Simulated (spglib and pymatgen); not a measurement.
Film: Ca2Bi, I4/mmm (No. 139), a = b = 4.8511 Å, c = 17.0153 Å, α = β = γ = 90.00°.

Substrate: Cu, Fm-3m (No. 225), a = b = c = 3.5774 Å, α = β = γ = 90.00°; face (001).

### Question
Find a small coincidence cell for low-index faces of Ca2Bi on Cu (001), and its misfit.

### Answer
This is not unique; one that fits is lattice matching after Zur and McGill, cells up to 250 Å², about 3 % in length and 1 % in angle, strain as put on the film; geometry alone, chemistry at the interface ignored.

```json
[
 {"film face": "(001)", "film meshes": "5", "substrate meshes": "18", "area (Å²)": "115.2", "side 1 (Å)": "10.73", "side 2 (Å)": "10.73", "angle (°)": "90.0", "strain 1 (%)": "-1.1", "strain 2 (%)": "-1.1"},
 {"film face": "(100)", "film meshes": "none", "substrate meshes": "–", "area (Å²)": "–", "side 1 (Å)": "–", "side 2 (Å)": "–", "angle (°)": "–", "strain 1 (%)": "–", "strain 2 (%)": "–"},
 {"film face": "(110)", "film meshes": "4", "substrate meshes": "36", "area (Å²)": "230.4", "side 1 (Å)": "9.12", "side 2 (Å)": "25.30", "angle (°)": "86.8", "strain 1 (%)": "-0.6", "strain 2 (%)": "-0.7"},
 {"film face": "(101)", "film meshes": "5", "substrate meshes": "33", "area (Å²)": "211.2", "side 1 (Å)": "9.12", "side 2 (Å)": "23.32", "angle (°)": "83.1", "strain 1 (%)": "-0.6", "strain 2 (%)": "-1.0"}
]
```

Cu: Coordinates from mp-30 of the Materials Project (computed, not measured).

Structure: Materials Project mp-569535, relaxed with DFT. (spglib and pymatgen; tolerance 0.01 Å.)
